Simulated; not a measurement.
A self-consistent single point of GaAs (R3m, 2 atoms in the cell) with the unnamed code.

Computed with PBEsol, PAW files made with PBE (plane waves; the unnamed code).

The change in words: lattice scaled by 0.98; kpoints.mp_grid.grid: 8 8 8 → 9 9 9. Reference geometry:
```
GaAs
1.0
    0.00000     2.83913     2.83913
    2.83913     0.00000     2.83913
    2.83913     2.83913     0.00000
Ga As
1 1
Direct
  0.00508   0.00508   0.00508
  0.25000   0.25000   0.25000
```

Reference input (self-consistent single point, DFT, PBEsol, plane waves, PAW files made with PBE): basis.ecutwfc = 420 eV; kpoints.mp_grid.grid = 8 8 8; hamiltonian.xc = pbesol; hamiltonian.pseudopotentials = {kind: paw} (the program's default PAW files); scf.occupations.method = fermi_dirac; scf.occupations.width = 0.02 eV. This run's input differs from it in these lines:

Input for the unnamed code:
```diff
@@ -3,5 +3,5 @@
   lattice:
-    - [0.000000, 2.839125, 2.839125]
-    - [2.839125, 0.000000, 2.839125]
-    - [2.839125, 2.839125, 0.000000]
+    - [0.000000, 2.782342, 2.782342]
+    - [2.782342, 0.000000, 2.782342]
+    - [2.782342, 2.782342, 0.000000]
   atoms:
@@ -13,3 +13,3 @@
   mp_grid:
-    grid: [8, 8, 8]
+    grid: [9, 9, 9]
 hamiltonian:
```

Output (repeated stretches shortened):

```
SCF iter   1: F=—  HF=-8556.943786 eV  |F-HF|=—  |Δ(HF+E_count)|=         —  Δρ=4.42e-2  dr2=4.81e-1  ethr=3.10e-3  ⟨swp⟩=6.0  Hψ=7466  notcnv=0
all-band conjugate gradients solve this SCF's bands
preconditioner: auto → none
SCF iter   2: F=—  HF=-8556.847163 eV  |F-HF|=—  |Δ(HF+E_count)|=   9.66e-2  Δρ=1.92e-2  dr2=8.63e-2  ethr=1.72e-3  ⟨swp⟩=2.0  Hψ=2550  notcnv=0
SCF iter   3: F=—  HF=-8556.832495 eV  |F-HF|=—  |Δ(HF+E_count)|=   1.47e-2  Δρ=4.40e-3  dr2=4.22e-3  ethr=3.08e-4  ⟨swp⟩=2.2  Hψ=2666  notcnv=0
SCF iter   4: F=—  HF=-8556.829003 eV  |F-HF|=—  |Δ(HF+E_count)|=   3.49e-3  Δρ=8.19e-4  dr2=1.14e-4  ethr=1.51e-5  ⟨swp⟩=2.1  Hψ=2643  notcnv=0
SCF iter   5: F=—  HF=-8556.829049 eV  |F-HF|=—  |Δ(HF+E_count)|=   4.60e-5  Δρ=1.85e-4  dr2=1.24e-5  ethr=4.08e-7  ⟨swp⟩=2.0  Hψ=2721  notcnv=0
SCF iter   6: F=—  HF=-8556.829046 eV  |F-HF|=—  |Δ(HF+E_count)|=   3.38e-6  Δρ=5.15e-5  dr2=8.47e-7  ethr=4.44e-8  ⟨swp⟩=2.0  Hψ=2720  notcnv=0
SCF iter   7: F=-8556.829046 eV  HF=-8556.829046 eV  |F-HF|=6.73e-9  |Δ(HF+E_count)|=   4.99e-8  Δρ=1.10e-5  dr2=2.63e-8  ethr=3.57e-10  ⟨swp⟩=6.2  Hψ=7854  notcnv=0
SCF 1 converged in 7 iterations: F = -8556.829046 eV  dr2 = 2.63e-8
Free energy (F): -8556.829046 eV
Internal energy: -8556.829046 eV  (E = F + TS)
E sigma→0 (E₀):  -8556.829046 eV
Fermi energy:    8.894873 eV
--- Forces (eV/Å), atoms counted from 1 ---
  atom   1  Ga    -0.31797173    -0.31797173    -0.31797173
  atom   2  As     0.31796533     0.31796533     0.31796533
--- Stress (GPa, compression-positive) ---
        4.028581       1.040283       1.040283
        1.040283       4.028581       1.040283
        1.040283       1.040283       4.028581
  P = ⅓ Tr σ = 4.0286 GPa (40.286 kbar)
  The stress holds the Pulay correction. Without it, at fixed plane waves, as pw.x and ABINIT print it: P = 3.9980 GPa
```

The run converged in 7 iterations. Against the reference run the free energy rises by 11.9 meV/atom, the pressure goes from -0.62 to 4.03 GPa, the largest force goes from 0.485 to 0.551 eV/Å and the gap on the mesh goes from 0.262 to 0.716 eV.

The starting cell has typed, rounded lattice constants, without a prior relaxation at this level. Its lattice was rescaled by up to half a per cent. One atom was moved a little off its site on purpose. For this run, on top of that: lattice scaled by 0.98. With a pressure of about 4 GPa the cell is away from its equilibrium volume at this level. The unnamed code's pressure includes its estimate of the finite-basis (Pulay) stress.
